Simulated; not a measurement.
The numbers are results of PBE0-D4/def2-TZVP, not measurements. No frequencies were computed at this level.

Input for the program:
```yaml
crystal:
  periodic: [false, false, false]
  atoms:
    - { symbol: Al, position_ang: [-0.000948, 0.563363, -0.000001] }
    - { symbol: H, position_ang: [1.335203, -0.279439, -0.000004] }
    - { symbol: H, position_ang: [-1.334254, -0.283923, 0.000005] }
basis:
  gaussian: { orbitals: def2-tzvp }
hamiltonian:
  xc: pbe0
  dispersion: d4
relax:
  max_steps: 150
magnetization:
  spin_polarized: true
  initial_magnetization: 1
```

Output:

```
Functional definition: PBE0
367 factors; their error is unknown
mean field evaluation 1: about -6623.8947 eV, gradient 7.8e0 eV
mean field evaluation 2: about -6624.3599 eV, gradient 3.2e0 eV
mean field evaluation 4: about -6624.4573 eV, gradient 1.5e-1 eV
mean field evaluation 8: about -6624.4694 eV, gradient 8.2e-3 eV
mean field -6624.46940683 eV, -243.4447604745 hartree, gradient 3.4e-5 eV, S^2 0.751738; 0 other end points of the search recorded, 0 dependent functions left out
reference -6624.46943423 eV, -243.4447614815 hartree; 8, 7 occupied and 41, 42 virtual orbitals, 367 factors
relax step   1: F+E_penalty+E_count = -6624.48776089 eV  Δ(F+E_penalty+E_count) = +0.000e0 eV  max|allowed force component| = 3.004e-1 eV/Å  Δτ_max = 0.0000 Å  (25 SCF iters, accepted)
these checks for a lower state are left out or cut short: starts, cluster_reference, orbital_swaps, neighbouring_geometries, increment
367 factors; their error is unknown
mean field evaluation 16: about -6624.4638 eV, gradient 8.0e-1 eV
mean field -6624.47860477 eV, -243.4450984926 hartree, gradient 2.2e-5 eV, S^2 0.751772; 0 other end points of the search recorded, 0 dependent functions left out
reference -6624.47863226 eV, -243.4450995026 hartree; 8, 7 occupied and 41, 42 virtual orbitals, 367 factors
relax step   2: F+E_penalty+E_count = -6624.49691700 eV  Δ(F+E_penalty+E_count) = -9.156e-3 eV  max|allowed force component| = 1.030e-1 eV/Å  Δτ_max = 0.0484 Å  (25 SCF iters, accepted)
these checks for a lower state are left out or cut short: starts, cluster_reference, orbital_swaps, neighbouring_geometries, increment
367 factors; their error is unknown
mean field -6624.47946783 eV, -243.4451302091 hartree, gradient 1.4e-5 eV, S^2 0.751806; 0 other end points of the search recorded, 0 dependent functions left out
reference -6624.47949525 eV, -243.4451312170 hartree; 8, 7 occupied and 41, 42 virtual orbitals, 367 factors
relax step   3: F+E_penalty+E_count = -6624.49779173 eV  Δ(F+E_penalty+E_count) = -8.747e-4 eV  max|allowed force component| = 6.827e-3 eV/Å  Δτ_max = 0.0120 Å  (26 SCF iters, accepted)
367 factors; their error is unknown
mean field evaluation 32: about -6624.4650 eV, gradient 5.6e-1 eV
mean field -6624.47946783 eV, -243.4451302091 hartree, gradient 1.4e-5 eV, S^2 0.751806; 1 other end points of the search recorded, 0 dependent functions left out
reference -6624.47949525 eV, -243.4451312170 hartree; 8, 7 occupied and 41, 42 virtual orbitals, 367 factors
Total energy: -6624.49781915 eV, -243.4458046079 hartree
Atom 0 at    -0.000924     0.549019    -0.000001 Å, force    -0.000011     0.006827    -0.000000 eV/Å
Atom 1 at     1.374434    -0.272201    -0.000004 Å, force     0.004720    -0.003405    -0.000000 eV/Å
Atom 2 at    -1.373509    -0.276817     0.000005 Å, force    -0.004708    -0.003421     0.000000 eV/Å
Dipole moment:    -0.000149     0.088802    -0.000000 e Å
```

Cost: around 4 core-seconds (rough).
